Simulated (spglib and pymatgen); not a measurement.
Space group P6₃/mmc (No. 194); a = 3.3475 Å, b = 3.3475 Å, c = 27.6224 Å, α = 90.00°, β = 90.00°, γ = 120.00°

```
atom  site  symmetry       x       y       z
----  ----  --------  ------  ------  ------
Zr      4f       3m.  0.6667  0.3333  0.0956
Zr      2a      -3m.  0.0000  0.0000  0.0000
Al      2b      -6m2  0.0000  0.0000  0.2500
Al      4f       3m.  0.3333  0.6667  0.1774
C       4f       3m.  0.3333  0.6667  0.0502
C       4e       3m.  0.0000  0.0000  0.1526
C       2c      -6m2  0.3333  0.6667  0.2500
```

Task: Decompose the zone-centre vibrations into irreducible representations and say which are IR or Raman active.

Result: Point group 6/mmm, 22 atoms in the primitive cell, 66 modes. Γ = 4A1g + 6B1g + 4E1g + 6E2g + 7A2u + 5B2u + 7E1u + 5E2u. Acoustic: A2u + E1u. IR active: 6A2u + 6E1u. Raman active: 4A1g + 4E1g + 6E2g. Silent: 6B1g + 5B2u + 5E2u. (Labels as in phonopy's character tables, standard setting.)

The structure is the DFT-relaxed one (GGA, GGA+U or r2SCAN) of Materials Project entry mp-570419. Worked out with spglib and pymatgen to 0.01 Å.
